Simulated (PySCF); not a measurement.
A user runs PySCF on Be (Im-3m, 1 atom in the cell) and asks whether the run is sound. The aim is a self-consistent single point with DFT PBESOL, Gaussian basis gth-dzvp-molopt-sr, GTH pseudopotentials gth-pbe, FFT density fitting with multigrid.

Cell that was meant: a = 2.1705 Å, b = 2.1705 Å, c = 2.1705 Å, α = 109.47°, β = 109.47°, γ = 109.47°.

Part of the input:

```python
kmf.max_cycle = 60
kmf.diis_start_cycle = 3
kmf.damp = 0.7
kmf = scf.addons.smearing_(kmf, sigma=0.055124, method='fermi')
kmf.kernel()

res = dict(e_tot=kmf.e_tot, converged=kmf.converged, nao=cell.nao, mesh=cell.mesh, nelectron=cell.nelectron)
```

Log, with long lists cut:

```
[INPUT] verbose = 4
[INPUT] num. atoms = 1
[INPUT] num. electrons = 4
[INPUT] charge = 0
[INPUT] spin (= nelec alpha-beta = 2S) = 0
   [... lines left out ...]
diis_start_cycle = 3
diis_space = 8
diis_damp = 0
SCF conv_tol = 1e-08
SCF conv_tol_grad = None
SCF max_cycles = 60

******** PBC SCF flags ********
N kpts = 343
Exchange divergence treatment (exxdiv) = ewald
    madelung (= occupied orbital energy shift) = 0.10977169024394565
    Total energy shift due to Ewald probe charge = -1/2 * Nelec*madelung = -0.219543380488
Smearing method = fermi
DF object = <pyscf.pbc.df.fft.FFTDF object>
Uniform grid, mesh = [33 33 33]
Set gradient conv threshold to 0.0001
nelec by numeric integration = 3.992912144655565
init E= -14.909889151305
    sigma = 0.055124  Optimized mu = 0.335887992435  entropy = 0.892872116734
nelec by numeric integration = 4.00000000000178
    Total E(T) = -14.5537286874238  Free energy = -14.6029473699866  E0 = -14.5783380287052
cycle= 1 E= -14.5537286874238  delta_E= 0.356  |g|= 0.0429  |ddm|= 44.9
    sigma = 0.055124  Optimized mu = 0.33603614856  entropy = 0.89233871502
nelec by numeric integration = 4.000000000001788
    Total E(T) = -14.5537591408749  Free energy = -14.6029484202017  E0 = -14.5783537805383
   [... lines left out ...]
cycle= 5 E= -14.5538263191863  delta_E= -5.01e-08  |g|= 1.08e-07  |ddm|= 0.000282
    sigma = 0.055124  Optimized mu = 0.336366248206  entropy = 0.891137965851
nelec by numeric integration = 4.000000000001802
    Total E(T) = -14.5538263191211  Free energy = -14.6029494083507  E0 = -14.5783878637359
cycle= 6 E= -14.5538263191211  delta_E= 6.51e-11  |g|= 2.9e-10  |ddm|= 4.7e-07
    sigma = 0.055124  Optimized mu = 0.33636624821  entropy = 0.891137965839
nelec by numeric integration = 4.000000000001802
    Total E(T) = -14.5538263191217  Free energy = -14.6029494083507  E0 = -14.5783878637362
Extra cycle  E= -14.5538263191217  delta_E= -5.93e-13  |g|= 1.02e-11  |ddm|= 3.79e-09
converged SCF energy = -14.5538263191217
electrons per cell = 4.000000
highest filled level = 0.261771 Ha, lowest empty level = 0.343377 Ha
```

Problem. Is anything amiss in this input, and did it matter?

Solution. The run is not sound. The fault is a smearing width that is far too large. A width of many tenths of an electronvolt moves electrons far across the Fermi level or the gap, and the free energy and its derivatives carry a large smearing term. To fix it, use a width small against the gap or band features. The run converged in 6 iterations without an error; against the sound input the free energy drops by 613 meV/atom.

The sound input it was made from differs as follows (other fixes are possible):
```diff
-kmf = scf.addons.smearing_(kmf, sigma=0.055124, method='fermi')
+kmf = scf.addons.smearing_(kmf, sigma=0.00183747, method='fermi')
```

With that input, the run converged in 4 iterations: free energy E − TS -396.7534 eV; Fermi level (on the code's own zero) 10.26 eV (DFT PBESOL, Gaussian basis gth-dzvp-molopt-sr, GTH pseudopotentials gth-pbe, FFT density fitting with multigrid).

On the sound input: the starting cell comes from a database of computed structures (which also holds hypothetical and non-ambient phases and stackings), without a prior relaxation at this level. Values carry the incompleteness of an atom-centred basis. Without a gap this mesh is coarse (it stands for a supercell whose shortest vector is 15 Å).
